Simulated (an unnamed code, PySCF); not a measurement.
Stretching the Si1–Si2 bond in H4Si2 (SMILES [SiH2]=[SiH2]) (multiplicity 1 held, fragments rigid). Energies count from the point at 2.159 Å.
Geometry at that point (charge 0, multiplicity 1):
```xyz
6

Si    -1.06325    -0.03369     0.18322
Si     1.06325     0.03369    -0.18322
H     -1.87856     1.17244    -0.07377
H     -1.80227    -1.28606    -0.08306
H      1.87856    -1.17244     0.07377
H      1.80227     1.28606     0.08306
```

R- and RO- levels are restricted; in cc, def2 and unpolarised 6-31G sets they are followed outwards from rest. U- levels take the lowest unrestricted solution at each point, which mixes spins at long bonds. Active spaces are followed from a long bond inwards. Levels need not reach the same state.

Frozen-core correlation. Rows in 6-31G*, STO-3G carry no dispersion term and start afresh at each structure (6-31G* with six Cartesian d functions).

Programs: unnamed code; PySCF for 6-31G* rows, STO-3G rows.

| level | energy at R = 6.908 Å (kJ/mol) |
|---|---|
| R-HF/STO-3G | 283.3 |
| R-HF/6-31G* | 257.1 |
| R-PBE/cc-pV(T+d)Z | 358.7 |
| R-wB97X-V/cc-pV(T+d)Z | 325.3 |
| U-wB97X-V/cc-pV(T+d)Z | 324.4 |
| R-MP2/cc-pV(T+d)Z | 336.5 |
| CASSCF(4,4)/cc-pV(T+d)Z | 239.0 |
| FIC-MRCISD on CASSCF(4,4)/cc-pV(T+d)Z | 301.8 |
| FIC-MRCISD+Q on CASSCF(4,4)/cc-pV(T+d)Z | (withheld) |

Q: Complete the blanks.

A: 
- FIC-MRCISD+Q on CASSCF(4,4)/cc-pV(T+d)Z, energy at R = 6.908 Å (kJ/mol): 313.4

Doubts at one or more of the structures used: a restricted determinant that unrestricted orbitals would lower (R-HF/STO-3G, R-HF/6-31G*, R-PBE/cc-pV(T+d)Z, R-wB97X-V/cc-pV(T+d)Z, R-MP2/cc-pV(T+d)Z); a spin-contaminated determinant (U-wB97X-V/cc-pV(T+d)Z).
